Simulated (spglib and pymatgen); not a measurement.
Space group I4/mmm (No. 139); a = 8.7373 Å, b = 8.7373 Å, c = 5.0892 Å, α = 90.00°, β = 90.00°, γ = 90.00°

```
atom  site  symmetry       x       y       z
----  ----  --------  ------  ------  ------
Tb      2a     4/mmm  0.0000  0.0000  0.0000
Al      8i      m2m.  0.0000  0.3484  0.0000
Al      8j      m2m.  0.0000  0.2193  0.5000
Cu      8f     ..2/m  0.2500  0.2500  0.2500
```

Question: What layers does a cut along (110) meet, and what is the surface unit cell?

Answer: Surface mesh 5.089 Å × 6.682 Å, angle 112.4°, area 31.44 Å². The stacking repeats (up to a lateral shift) every 6.178 Å. Layers (atoms within 0.1 Å grouped), per mesh:

```json
[
 {"layer": "1", "height (Å)": "0.00", "atoms": "Tb Cu2", "gap to next (Å)": "1.35"},
 {"layer": "2", "height (Å)": "1.35", "atoms": "Al2", "gap to next (Å)": "0.80"},
 {"layer": "3", "height (Å)": "2.15", "atoms": "Al2", "gap to next (Å)": "0.94"},
 {"layer": "4", "height (Å)": "3.09", "atoms": "Cu2", "gap to next (Å)": "0.94"},
 {"layer": "5", "height (Å)": "4.03", "atoms": "Al2", "gap to next (Å)": "0.80"},
 {"layer": "6", "height (Å)": "4.82", "atoms": "Al2", "gap to next (Å)": "1.35"}
]
```

Coordinates from mp-1104741 of the Materials Project (computed, not measured). (spglib and pymatgen; tolerance 0.01 Å.)
